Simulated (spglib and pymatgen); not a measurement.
## Ba(SmTe$_{2}$)$_{2}$ in Pnma

Space group Pnma (No. 62); a = 13.9131 Å, b = 4.5598 Å, c = 16.5298 Å, α = β = γ = 90.00°

| atom | site | symmetry | x | y | z |
|---|---|---|---|---|---|
| Ba | 4c | .m. | 0.2397 | 0.2500 | 0.6680 |
| Sm | 4c | .m. | 0.0804 | 0.2500 | 0.4026 |
| Sm | 4c | .m. | 0.0628 | 0.2500 | 0.8911 |
| Te | 4c | .m. | 0.0257 | 0.7500 | 0.2838 |
| Te | 4c | .m. | 0.3706 | 0.2500 | 0.0285 |
| Te | 4c | .m. | 0.2943 | 0.2500 | 0.3339 |
| Te | 4c | .m. | 0.0889 | 0.2500 | 0.0780 |

Task: How many optical modes are there at Γ, of which symmetry, and which show in IR and Raman spectra?

Result: Point group mmm, 28 atoms in the primitive cell, 84 modes. Γ = 14Ag + 7B1g + 14B2g + 7B3g + 7Au + 14B1u + 7B2u + 14B3u. Acoustic: B1u + B2u + B3u. IR active: 13B1u + 6B2u + 13B3u. Raman active: 14Ag + 7B1g + 14B2g + 7B3g. Silent: 7Au. (Labels as in phonopy's character tables, standard setting.)

Coordinates from mp-17786 of the Materials Project (computed, not measured). (spglib and pymatgen; tolerance 0.01 Å.)
